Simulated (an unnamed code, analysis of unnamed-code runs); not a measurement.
# CsLiBr2(101): segregation of V_Li, part 2 of 2

Question: does neutral V_Li prefer the (101) surface of CsLiBr2 or the inside, and by how much? The same defect is put at one site in each of several layers from the top towards the middle of one slab. Model: a cell of 48 host atoms with 1 Li taken out.

unnamed code; plane-wave PAW DFT, PBE; a slab with vacuum, neutral defects.

So far. Step 2 (The clean slab): On a dense mesh the slab's energy differs by 1 meV an atom, so the sampling is kept; the layers are compared at one sampling, where most of this error should cancel, which was not tested. Step 3 (Does the supercell reconstruct?): Atoms end at most 0.02 Å from the small cell's positions, so the small cell's structure is at least a local minimum.

In doubt: warnings of the run leave room for a lower electronic state (step 4), so energies may not be the lowest and differences between runs may mislead.

## (4) The defect, layer by layer (continued)

Level of this step: plane-wave PAW DFT, PBE, periodic cell with vacuum; relaxation of a neutral defect in a slab; PAW set soft_1 (unnamed code).

Relaxation path (22 of 23):

| step | energy less that of the first step (eV) | largest force component (eV/Å) |
| --- | --- | --- |
| 1 | 0.0000 | 0.5242 |
| 3 | -0.5151 | 0.2071 |
| 5 | -0.6431 | 0.0590 |
| 7 | -0.6769 | 0.0438 |
| 9 | -0.7190 | 0.0533 |
| 11 | -0.7401 | 0.0573 |
| 13 | -0.8048 | 0.1018 |
| 15 | -0.9150 | 0.0688 |
| 17 | -0.9715 | 0.0412 |
| 19 | -1.0089 | 0.0470 |
| 21 | -1.0410 | 0.0467 |
| 25 | -1.3127 | 0.3245 |
| 27 | -1.4784 | 0.2850 |
| 29 | -1.5329 | 0.0665 |
| 31 | -1.5593 | 0.0626 |
| 33 | -1.6011 | 0.1060 |
| 35 | -1.6969 | 0.0896 |
| 37 | -1.7253 | 0.1175 |
| 39 | -1.7787 | 0.0409 |
| 41 | -1.8168 | 0.0365 |
| 43 | -1.8321 | 0.0563 |
| 45 | -1.8380 | 0.0250 |

Relaxation step 43 was tried and not accepted.

The atoms that moved most (Å, from the sites as typed, ahead of the random displacement, the mean shift of all atoms taken out):

| atom | dx | dy | dz | length |
| --- | --- | --- | --- | --- |
| Br37 | 0.917 | 2.792 | 0.216 | 2.947 |
| Br38 | 1.774 | 1.767 | -0.796 | 2.627 |
| Li31 | 2.566 | -0.077 | -0.481 | 2.612 |
| Br13 | 1.778 | -0.780 | 0.171 | 1.949 |
| Br39 | 0.907 | -0.078 | -1.159 | 1.474 |
| Cs1 | 1.158 | -0.643 | -0.360 | 1.372 |
| Cs2 | -0.016 | -0.842 | -0.694 | 1.091 |
| Br23 | -0.807 | 0.626 | 0.022 | 1.022 |

Neighbours of the ideal centre at the end:

| atom | distance (Å) |
| --- | --- |
| Br22 | 2.361 |
| Br47 | 2.575 |
| Cs6 | 3.189 |
| Li35 | 3.271 |
| Br23 | 3.523 |
| Li11 | 3.734 |
| Cs28 | 4.151 |
| Cs5 | 4.377 |

All relaxations:

| layer | depth (Å) | moment (μB) | outcome | structures computed | largest displacement from the input (Å) | time |
| --- | --- | --- | --- | --- | --- | --- |
| 1 | 0.50 | 1 | converged | 23 | 2.95 | 3.2 min |
| 2 | 3.20 | 1 | converged | 13 | 1.18 | 73 s |
| 3 | 5.11 | 1 | converged | 14 | 1.11 | 50 s |

The relaxation ends 39 meV an atom lower than the displaced start, with a largest force component of 0.025 eV/Å.

## (5) Energies and states

Single points on the relaxed structures give the energies, all at one sampling, and show where the defect's states lie.

Input file layer1_M1.point.pbe/input.yaml:

```yaml
crystal:
  lattice:
    - [10.362474, 0.0, 0.0]
    - [0.0, 11.200503, 0.0]
    - [0.0, 0.0, 26.0]
  atoms:
    - { symbol: Cs, position: [0.36202545, 0.16777512, 0.29997787] }
    - { symbol: Cs, position: [0.49813572, 0.77010328, 0.29229883] }
[... 3 atom lines left out ...]
    - { symbol: Cs, position: [0.46677563, 0.2220011, 0.70286349] }
[... 4 atom lines left out ...]
    - { symbol: Li, position: [0.21918986, 0.9918706, 0.64343322] }
[... 10 atom lines left out ...]
    - { symbol: Br, position: [0.43867039, 0.89301289, 0.64665781] }
    - { symbol: Br, position: [0.17170106, 0.02415366, 0.7383423] }
[... 11 atom lines left out ...]
    - { symbol: Li, position: [0.67108184, 0.97573652, 0.62576703] }
[... 11 atom lines left out ...]
    - { symbol: Br, position: [0.74446273, -0.01713056, 0.71963387] }
basis:
  ecutwfc: 420
  xc_grid: 2
hamiltonian:
  xc: pbe
  pseudopotentials: { kind: paw, paw: { folder: soft_1 } }
kpoints:
  mp_grid: { grid: [1, 1, 1] }
magnetization:
  spin_polarized: true
  initial_magnetization: 1
  spin_locking: { lock_magnetization: hard }
scf:
  occupations: { method: fermi_dirac, width: 0.01 }
  max_iter: 80
output:
  forces: true
  eigenvalues: true
  eigenstates: { localisation: true }
  populations: true
  write_density: true
  write_potential: true
  volumetric_format: npy
checkpoint:
  write: "../layer1_M1.point.pbe.run"
  compress: false
  write_wavefunctions: false
  write_every: 100000
```

Run with:

```console
$ dft run input.yaml --threads 32 --pin off --max-ram 84787MiB --backend cuda --events-out ev --progress --plain --runs-dir out --max-vram 78GiB
```

What it wrote:

```text
[...]
Crystal: 47 atoms, lattice volume = 3017.688 Å³
Basis set: ecut = 420 eV, 58989 PW (Γ), exchange–correlation on 144×150×360 points (8 copies of the dense FFT grid, shifted against one another)
Bands: 202, of which v1, the nominal top of the filled ones, is band 155 counted from 1 (154 counted from 0)
[...]
SCF iter   2: F=—  HF=-137176.301965 eV  |F-HF|=—  |Δ(HF+E_count)|=    3.83e0  Δρ=5.69e-3 (↑4.40e-3 ↓5.69e-3)  dr2=9.40e0  dr2_m=1.21e-1  M=1.000 μB ∫|m|=1.060 μB  β_m=0.41  ethr=3.10e-3  ⟨swp⟩=5.0  H [...]
[...]
SCF iter  32: F=—  HF=-137173.992259 eV  |F-HF|=—  |Δ(HF+E_count)|=  2.33e-10  Δρ=5.56e-7 (↑1.58e-8 ↓5.56e-7)  dr2=4.91e-8  dr2_m=2.13e-9  M=1.000 μB ∫|m|=1.053 μB  β_m=0.37  ethr=1.05e-11  ⟨swp⟩=5.5  [...]
SCF iter  33: F=—  HF=-137173.992259 eV  |F-HF|=—  |Δ(HF+E_count)|=  2.33e-10  Δρ=2.30e-7 (↑1.12e-8 ↓2.30e-7)  dr2=7.41e-9  dr2_m=3.66e-10  M=1.000 μB ∫|m|=1.053 μB  β_m=0.56  ethr=1.05e-11  ⟨swp⟩=5.5 [...]
[...]
SCF 1 converged in 34 iterations: F = -137173.992259 eV  dr2 = 2.49e-9
[...]
SCF converged after 34 iterations
[...]
--- Löwdin populations: 47 sites ---
[...]
spilling = 0.005062 (of n_electrons = 309.000000)
[...]
```

Wall time 4.7 s (1 × NVIDIA GB200 with 32 threads of Arm Neoverse V2, shared host); peak memory 1.6 GiB; 17 s of CPU time.

States next to the filling edge at the first k-point, on the run's own zero (eigenstates.tsv). The participation number counts the atoms that a state is spread over, of 47; bands count from 0.

| spin | band | energy (eV) | occupation | participation | largest share on | share |
| --- | --- | --- | --- | --- | --- | --- |
| down | 149 | -2.156 | 1.00 | 1.4 | Br44 | 0.83 |
| down | 150 | -2.112 | 1.00 | 1.8 | Br20 | 0.73 |
| down | 151 | -2.084 | 0.99 | 2.6 | Br44 | 0.45 |
| down | 152 | -2.058 | 0.94 | 2.7 | Br44 | 0.45 |
| down | 153 | -2.040 | 0.70 | 2.7 | Br13 | 0.55 |
| down | 154 | -2.026 | 0.37 | 3.3 | Br20 | 0.40 |
| down | 155 | 2.261 | 0.00 | 36.7 | Cs1 | 0.06 |
| down | 156 | 2.588 | 0.00 | 21.6 | Cs5 | 0.10 |
| down | 157 | 3.182 | 0.00 | 23.4 | Li34 | 0.12 |
| down | 158 | 3.392 | 0.00 | 23.4 | Li34 | 0.10 |
| down | 159 | 3.441 | 0.00 | 27.5 | Cs1 | 0.09 |
| up | 149 | -2.257 | 1.00 | 6.6 | Br37 | 0.24 |
| up | 150 | -2.245 | 1.00 | 5.3 | Br44 | 0.38 |
| up | 151 | -2.234 | 1.00 | 2.2 | Br44 | 0.65 |
| up | 152 | -2.206 | 1.00 | 4.0 | Br38 | 0.46 |
| up | 153 | -2.202 | 1.00 | 2.6 | Br20 | 0.61 |
| up | 154 | -2.181 | 1.00 | 2.7 | Br44 | 0.50 |
| up | 155 | 2.257 | 0.00 | 36.8 | Cs1 | 0.05 |
| up | 156 | 2.582 | 0.00 | 21.7 | Cs5 | 0.10 |
| up | 157 | 3.179 | 0.00 | 23.6 | Li34 | 0.12 |
| up | 158 | 3.388 | 0.00 | 23.2 | Li34 | 0.10 |
| up | 159 | 3.438 | 0.00 | 27.6 | Cs1 | 0.08 |

The largest moments in the atoms' spheres: Br20 0.28, Br44 0.24, Br13 0.19, Br36 0.06, Br23 0.03, Cs5 0.00 μB.

Against the clean slab and Li (bcc):

| layer | depth (Å) | total moment (μB) | formation energy (eV) | against the deepest layer (eV) |
| --- | --- | --- | --- | --- |
| 1 | 0.50 | 1 | 1.44 | -1.75 |
| 2 | 3.20 | 1 | 3.21 | 0.02 |
| 3 | 5.11 | 1 | 3.18 | 0.00 |

## (6) What came out

```yaml
highest_less_deepest_of_the_layers_obtained_pbe: -1.75 eV
layer_of_the_lowest_energy_pbe_structures_unlike: 1
```

What this shows: Under PBE V_Li is 1.75 eV lower in layer 1 than in layer 3, 5.1 Å down. But host atoms moved by over 1.2 Å in layer 1 at 1 μB (2.9 Å): the surface or the defect's shell rebuilt itself there, so the layers are not compared like for like and these differences are no segregation energies. The clean slab's gap at this sampling is 3.32 eV. Not obtained: single point, layer 2, HSE06 at 1 μB (time limit). Limits: neutral states alone; one site a layer, which need not be the same crystallographic site in every layer, at most four layers; one defect on one side of the slab, 10.4 Å from its images and with no dipole correction; the deepest layer of so thin a slab is not yet bulk, and the thickness was not varied; the in-plane lattice is the database's, not relaxed here; no adsorbates, no temperature.

[Logs are printed without paths, hosts, clocks, repeated set-up lines and the standing remarks that a program may print on its own settings, such as how far it seeks lower states.]

[Hosts, paths, dates, database ids (printed as entryN), source tags and the programs' standing remarks are cut or masked in the printed files.]

[Maps of the electrostatic potential energy from the unnamed code leave out the sawtooth potential of an applied field or a dipole correction, so their vacuum need not be flat.]
